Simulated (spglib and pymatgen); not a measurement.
Simulated powder pattern, Cu Kα1, λ = 1.54056 Å (kinematic, ideal powder, no thermal factors, no anomalous dispersion; the 14 strongest lines at most, above 1 %, up to 2θ = 90°):

```csv
2θ (°),I/Imax (%)
13.63,50
25.96,27
31.56,100
34.52,9.9
41.51,11
45.04,37
45.42,35
47.28,13
56.03,19
65.89,11
74.61,16
75.17,15
83.12,6.0
83.39,12
```

Question: Which structure gives this pattern?
A) CdBr2, P6₃mc (No. 186), a = b = 4.0195 Å, c = 12.9357 Å, α = β = 90.00°, γ = 120.00°
B) CdSe, F-43m (No. 216), a = b = c = 6.1405 Å, α = β = γ = 90.00°
C) CdS, P6₃mc (No. 186), a = b = 4.1688 Å, c = 6.7796 Å, α = β = 90.00°, γ = 120.00°
D) CdBr2, R-3m, hexagonal axes (No. 166), a = b = 4.0222 Å, c = 19.4715 Å, α = β = 90.00°, γ = 120.00°

Answer: D, CdBr2, R-3m, hexagonal axes (No. 166), a = b = 4.0222 Å, c = 19.4715 Å, α = β = 90.00°, γ = 120.00°

Other candidates: CdBr2, DFT-relaxed, Materials Project mp-27934; CdSe, DFT-relaxed, Materials Project mp-2691; CdS, DFT-relaxed, Materials Project mp-672.

Coordinates from mp-568690 of the Materials Project (computed, not measured). Worked out with spglib and pymatgen to 0.01 Å.
